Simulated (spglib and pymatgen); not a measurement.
Space group P-6m2 (No. 187); a = 2.9204 Å, b = 2.9204 Å, c = 7.5235 Å, α = 90.00°, β = 90.00°, γ = 120.00°

```csv
atom,site,symmetry,x,y,z
B,2g,3m.,0.0000,0.0000,0.2928
B,2i,3m.,0.6667,0.3333,0.2014
Os,1a,-6m2,0.0000,0.0000,0.0000
W,1f,-6m2,0.6667,0.3333,0.5000
```

Task: Describe the stacking of atomic layers parallel to (100) and the surface mesh of an ideal cut.

Result: Surface mesh 2.920 Å × 7.524 Å, angle 90.0°, area 21.97 Å². The stacking repeats (up to a lateral shift) every 2.529 Å. Layers (atoms within 0.1 Å grouped), per mesh:

```json
[
 {"layer": "1", "height (Å)": "0.00", "atoms": "B2 W", "gap to next (Å)": "0.84"},
 {"layer": "2", "height (Å)": "0.84", "atoms": "B2 Os", "gap to next (Å)": "1.69"}
]
```

Coordinates from mp-1228631 of the Materials Project (computed, not measured). (spglib and pymatgen; tolerance 0.01 Å.)
